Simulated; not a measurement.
**Whose spectrum is this?**

Method: PBE, independent particles, without spin-orbit coupling, line width 0.1 eV (Gaussian); metals get a typed carrier damping. The response is along the first axis of the cell.

E (eV), Im ε and a bar:
```
     0.50      41.40 ##############################
     1.00      25.72 #################
     1.50      18.16 ###########
     2.00      16.42 ##########
     2.50      13.14 #######
     3.00      11.40 ######
     3.50      11.10 #####
     4.00      11.06 #####
     4.50      10.54 #####
     5.00       9.31 ####
     5.50       8.92 ####
     6.00       9.30 ####
     6.50       9.00 ####
     7.00       6.49 ##
     7.50       8.68 ###
     8.00       4.86 
     8.50       5.55 #
     9.00       4.53
```

Problem. Which of these systems gave the spectrum?
A. ZrC (Fm-3m)
B. SiC (F-43m)
C. TiO2 (Imma)
D. CuI (F-43m)

Solution. A. ZrC (Fm-3m): a metal, with a Drude term, main peak of the conductivity above 1 eV at 7.65 eV. The others: SiC (F-43m), least direct gap 4.55 eV, ε∞ = 7.19 along the first axis, strongest peak along the first axis at 6.87 eV; TiO2 (Imma), least direct gap 1.84 eV, ε∞ = 9.03 along the first axis, strongest peak along the first axis at 3.64 eV; CuI (F-43m), least direct gap 1.12 eV, ε∞ = 6.80 along the first axis, strongest peak along the first axis at 6.90 eV.

Measured cost of this study's runs, whether or not they are used above (PBE, cutoff 420 eV), on shared hosts:

| run | formula | atoms | k-mesh | dense mesh | hardware | wall time |
| --- | --- | --- | --- | --- | --- | --- |
| SCF and bands | ZrC | 2 | 8×8×8 | – | 4 threads of Arm Neoverse V1 | 3.6 s |
| SCF and optical response | ZrC | 2 | 11×11×11 | 12×12×12 | 4 threads of Arm Neoverse V1 | 7.6 s |
| SCF and bands | SiC | 2 | 9×9×9 | – | 4 threads of Arm Neoverse V2 | 1 s |
| SCF and optical response | SiC | 2 | 9×9×9 | 12×12×12 | 4 threads of Arm Neoverse V2 | 2.9 s |
| SCF and bands | TiO2 | 12 | 5×5×5 | – | 4 threads of Arm Neoverse V1 | 8.5 s |
| SCF and optical response | TiO2 | 12 | 5×5×5 | 6×6×6 | 4 threads of Arm Neoverse V1 | 2.4 min |
| SCF and bands | CuI | 2 | 7×7×7 | – | 4 threads of Intel Xeon at 2.70GHz | 2.1 s |
| SCF and optical response | CuI | 2 | 7×7×7 | 6×6×6 | 4 threads of Intel Xeon at 2.70GHz | 7.4 s |

[Logs are printed without paths, hosts, clocks, repeated set-up lines and the standing remarks that a program may print on its own settings, such as how far it seeks lower states.]
